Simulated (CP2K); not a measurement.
Consider 5-mercaptopyrimidine at its PBE geometry (Å).

```xyz
11

S     2.5117    0.5109    0.2719
C     0.7848    0.2148    0.0865
C    -0.1233    1.2836    0.1846
N    -1.4480    1.1142    0.0660
C    -1.8682   -0.1405   -0.1623
N    -1.0974   -1.2340   -0.2875
C     0.2214   -1.0484   -0.1591
H     2.8855   -0.7811    0.1433
H     0.2260    2.3035    0.3671
H    -2.9462   -0.2867   -0.2563
H     0.8537   -1.9364   -0.2543
```

Method: CP2K XAS_TDP, all-electron GAPW, PBEh(45%), aug-cc-pVDZ, TDA, GW2X-corrected core level, no relativity.

Predict the bright core excitations at the C K edge.

Leading lines: C2 287.38 eV, C3 287.24 eV and C5 287.63 eV. The leading line of an atom is its first one with 35 % of the strongest within 2.5 eV of its lowest line over the strength cut. Core ionisation energies at this level: C3 293.53, C5 293.67 and C2 292.88 eV.

The first six lines of each atom with a strength over 0.0015:

```tsv
atom	energy (eV)	states	strength, one atom	above the computed threshold
C2 (bonded to 2 C and S)	287.38	1	0.0529	
	289.49	1	0.0334	
	290.83	1	0.0040	
	292.36	1	0.0018	
	293.11	1	0.0039	yes
	293.51	1	0.0037	yes
C3 (bonded to C, N and H)	287.24	1	0.0553	
	291.22	1	0.0112	
	292.17	1	0.0051	
	292.62	1	0.0018	
	293.31	1	0.0020	
	293.80	1	0.0080	yes
C5 (bonded to 2 N and H)	287.63	1	0.0590	
	291.83	1	0.0103	
	292.37	1	0.0042	
	293.81	1	0.0016	yes
	293.98	1	0.0098	yes
	294.42	1	0.0034	yes
```

Lines are vertical, at one geometry, with no vibrational structure. GW2X ionisation energies and lines can be off by 1 to 2 eV either way, and a good line position may hide errors that cancel. Atoms with the same bonds but other surroundings in this conformer are left out. These values hold no scalar relativity, about 0.1 eV for C 1s. Rydberg lines, and the discretised continuum above threshold, depend on the basis and the box.

Run time: 85 s on 2 threads of Arm Neoverse N1, shared host (CP2K, core-level spectrum, PBEh(45%), all-electron, C4H4N2S, 11 atoms, basis aug-cc-pVDZ).

[Banner, clock and machine lines of the logs are left out without a mark of their own.]

[Logs are printed without paths, hosts, clocks, repeated set-up lines and the standing remarks that a program may print on its own settings, such as how far it seeks lower states.]

[Hosts, paths, dates, database ids (printed as entryN), source tags and the programs' standing remarks are cut or masked in the printed files.]
